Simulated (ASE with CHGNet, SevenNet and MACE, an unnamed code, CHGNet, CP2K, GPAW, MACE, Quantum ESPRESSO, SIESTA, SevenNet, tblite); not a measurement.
# H-capped Ge nanowire along [001] with a Si core (65 atoms) in machine-learned potentials

How do the settings of machine-learned potentials change the result for H-capped Ge nanowire along [001] with a Si core (65 atoms)? A plane-wave run serves as the yardstick.

Program: ASE with CHGNet, SevenNet and MACE. Level of theory: the method is named at each step. Results are calculated unless marked as measured.

## (1) The starting structure

The cell holds 65 atoms: 28 Ge, 9 Si and 28 H. Its edges and angles: a = 26.501 Å, b = 26.501 Å, c = 5.658 Å, α = 90.0°, β = 90.0°, γ = 90.0°. It derives from Ge (diamond-structure). Round section of size parameter 6.53 Å cut from diamond-structure Ge (a = 5.658 Å) along [001], 1 period, broken bonds capped with H, 12 Å of vacuum, Si core of radius 3.59 Å. Then every atom was moved at random, 0.02 Å r.m.s. a Cartesian component (hydrogen 0.6 of that). Regions: wire, 37 atoms (28 Ge and 9 Si); hydrogen, 28 atoms (28 H). Vacuum lies along a and b. The structure's axis is c.

The yardstick, on the same geometry:

| Item | Value |
| --- | --- |
| method | Kohn-Sham DFT, PBE, PAW, plane waves (unnamed code); cutoff 420 eV, Γ point, fermi-dirac smearing of 0.05 eV; PAW set soft_2 |
| r.m.s. force component | 0.5625 eV/Å |
| longest force | 2.161 eV/Å |
| gap (highest filled to lowest empty level) | 2.051 eV |
| SCF cycles | 10 |
| time | 43 s on 4 threads of Arm Neoverse V1, shared host |
| CPU time | 2.8 min |

## (2) CHGNet r2SCAN potential

Method: machine-learned interatomic potential CHGNet r2SCAN, trained on r2SCAN plane-wave data.

run.py reads:

```python
import numpy as np
from ase.io import read
import mlip  # loads the published weights by name

atoms = read("structure.xyz")
atoms.calc = mlip.calc("chgnet-r2scan")
energy = atoms.get_potential_energy()
forces = atoms.get_forces()
print(f"energy {energy:.6f} eV")
print("forces (eV/A)")
for i, (a, f) in enumerate(zip(atoms, forces)):
    print(f"{i:4d} {a.symbol:2s} {f[0]:10.5f} {f[1]:10.5f} {f[2]:10.5f}")
```

structure.xyz reads:

```xyz
65
Lattice="26.50091 0.00000 0.00000 0.00000 26.50091 0.00000 0.00000 0.00000 5.65800" Properties=species:S:1:pos:R:3 pbc="T T T"
Ge 9.29387 9.25544 1.43498
Ge 9.22285 11.25282 2.85010
Ge 7.24164 11.24275 4.27671
Ge 7.26496 13.23826 0.00136
Ge 9.26763 13.25523 1.38219
Ge 9.24246 15.23882 2.83754
Ge 7.26973 15.22822 4.21889
Ge 9.26498 17.26932 1.39413
Ge 13.18950 7.23899 2.80422
Ge 11.21307 7.22812 4.28073
Ge 11.27587 9.19158 0.02801
Ge 13.23323 9.26207 1.42898
Si 13.21070 11.25494 2.79166
Si 11.28541 11.24460 4.24537
Si 11.27826 13.25708 0.00464
Si 13.22210 13.24621 1.42989
Si 13.25761 15.26929 2.82408
Si 11.22685 15.27009 4.24786
Ge 11.26819 17.26932 5.63531
Ge 13.26848 17.26243 1.44483
Ge 13.25337 19.29001 2.82985
Ge 11.26633 19.32897 4.25951
Ge 15.18052 7.23899 4.23235
Ge 15.23140 9.27373 0.04232
Ge 17.29555 9.25120 1.41331
Ge 17.24891 11.21625 2.80790
Si 15.28095 11.27110 4.19829
Si 15.28970 13.23641 5.65279
Ge 17.27250 13.29683 1.46186
Ge 17.26269 15.22636 2.80478
Si 15.23696 15.26161 4.22008
Ge 15.30507 17.26799 0.00543
Ge 17.32391 17.30536 1.37721
Ge 15.20463 19.24178 4.27784
Ge 19.29107 11.21651 4.19337
Ge 19.23489 13.22819 0.04662
Ge 19.27862 15.19986 4.23597
H 7.97783 9.25067 0.54294
H 9.20483 7.98684 2.25986
H 7.22971 10.00462 5.10623
H 5.97834 11.23321 3.35587
H 5.99292 13.24886 0.86601
H 6.01915 15.22212 3.38309
H 7.22335 16.48754 5.17283
H 8.01202 17.24229 0.57355
H 9.21437 18.52652 2.28696
H 13.27987 5.94972 1.92049
H 10.00939 7.23952 3.34139
H 11.22552 6.00564 5.11500
H 13.26132 20.47381 1.97679
H 9.98899 19.25238 3.33533
H 11.23718 20.51488 5.14522
H 16.47138 7.23687 3.35633
H 15.21682 6.02286 5.11868
H 18.46239 9.21993 0.52031
H 17.23407 7.99718 2.34360
[... 5 atom lines left out ...]
H 20.50481 11.25308 3.37652
H 20.50746 13.26079 0.84678
H 20.48414 15.25790 3.35316
H 19.28180 16.49973 5.14029
```

Launch:

```bash
OMP_NUM_THREADS=1 python run.py > output.txt
```

Log:

```text
CHGNet vr2scan initialized with 412,525 parameters
CHGNet will run on cpu
energy -556.263672 eV
forces (eV/A)
   0 Ge   -0.37242    0.25183   -0.41333
   1 Ge    0.21061   -0.09503    0.08241
   2 Ge   -0.07305    0.89830   -0.52762
   3 Ge    0.12299    0.01292   -0.36108
   4 Ge    0.08917   -0.05907   -0.00918
   5 Ge    0.06725    0.16400    0.02383
   6 Ge    0.32123    0.12344    0.53252
   7 Ge    0.45865   -0.07215    0.29444
   8 Ge    0.08518   -0.05485    0.30513
   9 Ge    0.38184    0.79381   -0.54804
  10 Ge   -0.22080    0.26382   -0.21137
  11 Ge    0.06009    0.02665    0.14392
  12 Si    0.13827    0.18974    0.21947
  13 Si    0.01349    0.10515    0.04938
  14 Si    0.09614   -0.01811   -0.13486
  15 Si    0.23958    0.07044   -0.14133
  16 Si   -0.07357   -0.21663    0.10081
  17 Si    0.26708   -0.20222   -0.03119
  18 Ge   -0.11835    0.04883   -0.01951
  19 Ge    0.03645   -0.12551    0.00035
  20 Ge   -0.01000   -1.23300    1.17629
  21 Ge   -0.05867   -0.82834   -0.80744
  22 Ge   -0.04839    0.40492   -0.37112
  23 Ge    0.12852   -0.01220   -0.37132
[...]
57 H     0.28416    0.00883   -0.21311
  58 H    -0.66305    0.19450    0.65850
  59 H    -0.04656    0.33282    0.27444
  60 H     0.28265    0.26298   -0.43152
  61 H     0.91446    0.02960   -0.59686
  62 H     0.45145    0.00513    0.27824
  63 H     0.31220   -0.02017   -0.26068
  64 H     0.19895   -0.58788   -0.56801
```

Banners, paths, timers and routine set-up lines are dropped from the logs unmarked, and long logs keep their key lines alone; longer cuts are marked.

Compared with the plane-wave run:

```yaml
r_m_s_force_component: 0.4003 eV/Å
r_m_s_difference_of_force_components: 261.5 meV/Å
longest_difference_of_force_vectors: 934.3 meV/Å
force_difference_over_r_m_s_force: 46.5 %
slope_of_forces_against_the_reference_s: 0.6452
correlation_of_force_components: 0.9065
```

Length of the force difference by element (eV/Å):

```tsv
element	atoms	mean	most
Ge	28	0.46	0.93
H	28	0.39	0.70
Si	9	0.35	0.53
```

A closer look about H65, picked at random: 12 atoms, nearest first, numbered in the order of the input, with positions taken from that point.

```tsv
atom	x	y	z	distance (Å)	bonds	Fx	Fy	Fz (eV/Å)
H65	0.00	0.00	0.00	0.00	1	0.20	-0.59	-0.57
H57	-0.77	0.75	1.06	1.51	1	0.87	0.20	-0.44
Ge37	0.00	-1.30	-0.90	1.58	4	-0.46	0.09	0.60
H64	1.20	-1.24	-1.79	2.49	1	0.31	-0.02	-0.26
Ge33	-1.96	0.81	1.89	2.84	4	-1.24	-0.45	0.59
Ge36	-0.05	-3.27	0.56	3.32	4	-0.54	0.00	-0.79
Ge30	-2.02	-1.27	-2.34	3.34	4	-0.02	0.41	0.34
H63	1.23	-3.24	1.36	3.72	1	0.45	0.01	0.28
H58	-2.05	2.04	2.77	4.00	1	0.28	0.01	-0.21
H58	-2.05	2.04	-2.88	4.08	1	0.28	0.01	-0.21
Ge32	-3.98	0.77	0.52	4.08	4	-0.05	-0.05	-0.13
Ge30	-2.02	-1.27	3.32	4.09	4	-0.02	0.41	0.34
```

Atoms are counted from 1 here, from 0 in the log.

Forces lie 46 % from the reference's.

## (3) SevenNet 0 potential

Method: machine-learned interatomic potential SevenNet 0, trained on PBE(+U) plane-wave data.

Edit run.py of step 2 so:

```diff
@@ -5,3 +5,3 @@
 atoms = read("structure.xyz")
-atoms.calc = mlip.calc("chgnet-r2scan")
+atoms.calc = mlip.calc("7net-0")
 energy = atoms.get_potential_energy()
```

structure.xyz is that of step 2.

Log:

```text
energy -263.788361 eV
forces (eV/A)
   0 Ge   -0.65861    0.25845   -0.44077
   1 Ge    0.51882   -0.02137    0.20610
   2 Ge   -0.42575    0.48893   -0.96506
   3 Ge   -0.24441    0.08291   -0.01759
   4 Ge    0.39598   -0.11369   -0.04129
   5 Ge    0.40083    0.31221   -0.12203
   6 Ge   -0.00009    0.28707    0.44045
   7 Ge    0.56704   -0.19967    0.48165
   8 Ge    0.09679   -0.44084    0.03608
   9 Ge    0.30087    0.38626   -0.32282
  10 Ge   -0.25659    0.66979   -0.53763
  11 Ge    0.15379    0.27487    0.35283
  12 Si    0.34789    0.39527    0.54506
  13 Si    0.01694    0.24401    0.11396
  14 Si    0.22060   -0.01612   -0.38831
  15 Si    0.38925    0.15019   -0.22202
  16 Si   -0.20354   -0.47642    0.31182
  17 Si    0.61194   -0.45395   -0.04331
  18 Ge   -0.07335   -0.02157   -0.09663
  19 Ge    0.02354   -0.31313    0.03079
  20 Ge   -0.14319   -0.91523    0.76214
  21 Ge   -0.19575   -0.88448   -0.45773
  22 Ge    0.10413    0.58022    0.05042
  23 Ge    0.38574    0.13714   -0.54066
[...]
57 H     0.61190    0.04348   -0.36168
  58 H    -0.76667    0.45199    0.87077
  59 H     0.00674    0.66222    0.37394
  60 H     0.56504    0.32270   -0.61173
  61 H     1.16017   -0.02292   -0.68206
  62 H     0.55254   -0.00987    0.31382
  63 H     0.71701   -0.04354   -0.38030
  64 H     0.47033   -0.70654   -0.80650
```

Compared with the plane-wave run:

```
r.m.s. force component                  : 0.4851 eV/Å
r.m.s. difference of force components   : 251.4 meV/Å
longest difference of force vectors     : 889 meV/Å
force difference over r.m.s. force      : 44.71 %
slope of forces against the reference's : 0.772
correlation of force components         : 0.8951
```

Against the first run (46 %), the force difference from the reference is 45 %.

## (4) MACE MP-0b3 medium potential

Method: machine-learned interatomic potential MACE MP-0b3 medium, trained on PBE(+U) plane-wave data.

Edit run.py of step 3 so:

```diff
@@ -5,3 +5,3 @@
 atoms = read("structure.xyz")
-atoms.calc = mlip.calc("7net-0")
+atoms.calc = mlip.calc("mace-mp-0b3-medium")
 energy = atoms.get_potential_energy()
```

structure.xyz is that of step 3.

Log:

```text
energy -262.011721 eV
forces (eV/A)
   0 Ge   -0.85001    0.09999   -0.46421
   1 Ge    0.62172    0.15448    0.16029
   2 Ge   -0.44773    0.44582   -0.76956
   3 Ge    0.25553    0.13925   -0.25328
   4 Ge    0.16613   -0.13480    0.21654
   5 Ge    0.48660    0.19430   -0.19567
   6 Ge   -0.01236    0.39345    0.76983
   7 Ge    0.34648   -0.03537    0.55214
   8 Ge    0.04462    0.06635    0.20316
   9 Ge    0.19232    0.37020   -0.64237
  10 Ge   -0.08739    0.82122   -0.50169
  11 Ge    0.11048    0.02931    0.18692
  12 Si    0.35750    0.28953    0.57487
  13 Si   -0.18098    0.02591    0.15032
  14 Si    0.11702    0.00693   -0.44564
  15 Si    0.38183    0.14058   -0.20172
  16 Si   -0.24437   -0.38986    0.37761
  17 Si    0.46827   -0.33468   -0.06390
  18 Ge    0.06966   -0.05594   -0.07163
  19 Ge    0.06982   -0.07746   -0.21643
  20 Ge   -0.14075   -1.44471    0.94262
  21 Ge   -0.40513   -0.86574   -0.72963
  22 Ge    0.29047    0.49895   -0.15351
  23 Ge    0.24519    0.15687   -0.59793
[...]
57 H     0.10256    0.19964    0.10579
  58 H    -0.51150   -0.01164    0.45574
  59 H    -0.10599    0.68049    0.50679
  60 H     0.07543    0.07920   -0.26141
  61 H     1.12382    0.10648   -0.75624
  62 H     0.89241    0.00629    0.45488
  63 H     0.69279   -0.14277   -0.49348
  64 H     0.01244   -0.50322   -0.42885
```

Numbers from this run, and their distance from the reference:

```
r.m.s. force component                  : 0.4752 eV/Å
r.m.s. difference of force components   : 164.8 meV/Å
longest difference of force vectors     : 665.8 meV/Å
force difference over r.m.s. force      : 29.3 %
slope of forces against the reference's : 0.8139
correlation of force components         : 0.9634
```

Against the first run (46 %), the force difference from the reference is 29 %.

## (5) Side by side

Differences are against the plane-wave reference, forces as r.m.s. over components; share is that over the reference's r.m.s. force, slope the least-squares factor from reference forces to these. Total energies of different programs have different zeros and aren't compared.

```tsv
run	Δ force, r.m.s. (meV/Å)	share (%)	slope	cores	CPU time	memory (GiB)
reference	-	-	-	4	2.8 min	3.6
CHGNet r2SCAN potential	262	46.5	0.645	1	-	-
SevenNet 0 potential	251	44.7	0.772	1	-	-
MACE MP-0b3 medium potential	165	29.3	0.814	1	-	-
```

CPU time is summed over cores on a shared host, where runs went side by side, so it is rough. Memory under MPI is the largest rank's times the ranks.

## (6) What came out

```yaml
nearest_in_forces: MACE MP-0b3 medium potential, 29 %
```

What this shows: Machine-learned potentials differ by 29 % (MACE MP-0b3 medium potential) to 46 % (CHGNet r2SCAN potential); they were trained on other programs' data, some at another functional. Among those trained on PBE data the slope goes as low as 0.77, with a correlation of 0.90, so directions differ as well as sizes. Machine-learned potentials mimic data converged in k, so the reference's own k-point error enters their differences. The cell is under 6 Å thick along one periodic direction, so every atom has periodic images of itself close by, which move with it. The electronic-structure runs sample only Γ, in a cell whose periodic width is 6 Å.

[Also dropped from logs without a mark: logging warnings of Python, and SIESTA's first energy breakdown and zero terms.]

[Logs are printed without paths, hosts, clocks, repeated set-up lines and the standing remarks that a program may print on its own settings, such as how far it seeks lower states.]

[Hosts, paths, dates, database ids (printed as entryN), source tags and the programs' standing remarks are cut or masked in the printed files.]

[This study's Quantum ESPRESSO runs used version 7.5.]
